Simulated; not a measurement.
Planning a run of the program on HgC2S2N2 (C2/m). The input:

```yaml
crystal:
  lattice:
    - [5.439, -2.021, 0.0]
    - [5.439, 2.021, 0.0]
    - [-0.5921680587, 0.0, 6.4076955288]
  atoms:
    - { symbol: Hg, position: [0.0, 0.0, 0.0] }
    - { symbol: C, position: [0.2661513025, 0.2661513025, 0.2233405963] }
    - { symbol: C, position: [0.7338486975, 0.7338486975, 0.7766594037] }
    - { symbol: S, position: [0.1320101513, 0.1320101513, 0.3259806969] }
    - { symbol: S, position: [0.8679898487, 0.8679898487, 0.6740193031] }
    - { symbol: "N", position: [0.3633996325, 0.3633996325, 0.1569129335] }
    - { symbol: "N", position: [0.6366003675, 0.6366003675, 0.8430870665] }
kpoints:
  mp_grid: { grid: [4, 4, 2] }
hamiltonian:
  xc: pbe
  pseudopotentials: { kind: paw, paw: { folder: soft_1 } }
scf:
  occupations: { method: fixed }
gw:
  n_empty_bands: 587
  ecut_chi: 50
  qp_bands: [v2, c2]
  qp_kpoints: band_edges
  screening: { model: contour_deformation }
```

```sh
dft run input.yaml --threads 2 --pin off --max-ram 92160MiB --backend cuda --events-out ev --progress --plain --runs-dir out --devices 1 --max-vram 13GiB
```

**Question.** How long will it take on 1 × NVIDIA H100 80GB HBM3 (shared by 6 runs) with 2 threads of AMD EPYC 7R13 (Zen 3), shared host, and how much memory?

It took 33 s; on shared hardware allow 17 s to 66 s. Peak host memory was 1.7 GiB. The sizes that set the cost: 2761 plane waves a state, 14 irreducible k points, 612 bands summed, 115 plane waves in the screening and 9 SCF cycles.

The screening grows as filled bands × empty bands × pairs of k points, times the square of the screening basis for the matrix.

[Paths, hosts, dates, memory and timing lines, banners, echoed tables and standing remarks are left out of the program output.]

[Logs are printed without paths, hosts, clocks, repeated set-up lines and the standing remarks that a program may print on its own settings, such as how far it seeks lower states.]

[Runs of the session that timed out or met a known fault of the program may be left out.]

[Cells called generated may have been cut or substituted from an entry of the Crystallography Open Database or the Materials Project.]

[Hosts, paths, dates, database ids (printed as entryN), source tags and the programs' standing remarks are cut or masked in the printed files.]
